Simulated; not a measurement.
Potential energy curve for NH (anion, charge -1), lowest doublet found (which spin is the ground state isn't settled by this scan).

- ROHF/aug-cc-pVDZ
- ROMP2 = MP2 on ROHF/aug-cc-pVDZ, frozen core
- ROCCSD = unnamed code with CCSD on ROHF/aug-cc-pVDZ, frozen core
- ROCCSD(T) = CCSD(T) on ROHF/aug-cc-pVDZ, frozen core
- CASSCF(7,5)/aug-cc-pVDZ
- MRCISD+Q = FIC MRCISD+Q on CASSCF(7,5)/aug-cc-pVDZ, frozen core
- NEVPT2 = SC NEVPT2 on CASSCF(7,5)/aug-cc-pVDZ, frozen core
- NEVPT4(SD) = FIC NEVPT4(SD) on CASSCF(7,5)/aug-cc-pVDZ, frozen core
- ROCCSDT = CCSDT on ROHF/aug-cc-pVDZ, frozen core run with an electronic-structure code
- UKS-BLYP = unrestricted BLYP/aug-cc-pVDZ
- UKS-B3LYP = unrestricted B3LYP/aug-cc-pVDZ
- UKS-PBE = unnamed code with unrestricted PBE/aug-cc-pVDZ
- FCI = full CI/aug-cc-pVDZ, frozen core

All curves are set to zero at 1.07 Å and compared with full CI in the same basis at 1.07, 1.11, 1.16, 1.22, 1.27, 1.37, 1.49, 1.63, 1.82, 2.02, 2.25 Å.

Question: Which method stays most parallel to full CI over these points, and which least?

Answer: MRCISD+Q has the smallest spread and ROMP2 the largest. In order (eV): MRCISD+Q 0.0133, NEVPT4(SD) 0.0292, ROCCSDT 0.0380, ROCCSD(T) 0.0494, UKS-BLYP 0.0985, UKS-PBE 0.1437, NEVPT2 0.1487, UKS-B3LYP 0.2143, ROCCSD 0.3100, CASSCF(7,5) 0.3627, ROHF 0.5301, ROMP2 1.2976.

Errors against full CI at some of the points (eV):

| method | 1.37 Å | 1.63 Å | 2.25 Å | 2.54 Å | 3.49 Å |
|---|---|---|---|---|---|
| MRCISD+Q | 0.004 | -0.002 | -0.002 | — | — |
| NEVPT4(SD) | -0.004 | -0.003 | 0.025 | — | — |
| ROCCSDT | 0.007 | 0.013 | 0.038 | — | — |
| ROCCSD(T) | 0.011 | 0.024 | 0.049 | — | — |
| UKS-BLYP | -0.035 | -0.016 | -0.079 | — | — |
| UKS-PBE | 0.002 | 0.071 | 0.062 | — | — |
| NEVPT2 | 0.018 | 0.060 | 0.144 | — | — |
| UKS-B3LYP | 0.073 | 0.160 | 0.073 | — | — |
| ROCCSD | 0.049 | 0.108 | 0.310 | — | — |
| CASSCF(7,5) | -0.096 | -0.220 | -0.363 | — | — |
| ROHF | 0.267 | 0.409 | 0.530 | — | — |
| ROMP2 | 0.177 | 0.484 | 1.298 | — | — |

Dashes: no converged value, or the column stops at the first point that the program doubted or that broke a chosen test of continuity, which isn't proof of a fault.

Where the anion isn't bound against loss of the electron, the finite basis alone holds it. The T1 diagnostic of CCSD on the restricted reference of ROMP2, ROCCSD, ROCCSD(T), ROCCSDT exceeds 0.045 at 1.49 to 2.95 Å. The unrestricted determinant behind UKS-BLYP, UKS-B3LYP, UKS-PBE is spin-contaminated at 1.82 to 3.49 Å (<S²> up to 1.8, against 0.75 for a pure doublet). Also computed but left out beside FCI, since their determinant holds another spin at the minimum (<S²> over 0.7 above the pure value): UHF, UMP2, UCCSD, UCCSD(T), UCCSDT, UCCSDT(Q).
